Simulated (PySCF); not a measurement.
C₃H₇BO₂, SMILES C1B(OC)OC1.

The structure is a stationary point at B3LYP-D3(BJ)/def2-SVP. This is a generated structure with no PubChem entry under its InChIKey; it may be hypothetical. Other conformers were not sampled.

Vertical ionisation energy (IE) and electron affinity (EA) in eV. Rows of orbital energies are one-electron estimates. Where ΔSCF, EOM or ADC give a negative EA the extra electron is unbound and the value depends on the basis.

```csv
level,IE,EA
"−ε(HOMO), −ε(LUMO), M06-2X/def2-TZVP (PySCF)",9.70,-1.42
"−ε(HOMO), −ε(LUMO), PBE/def2-TZVP (PySCF)",6.63,-0.22
```
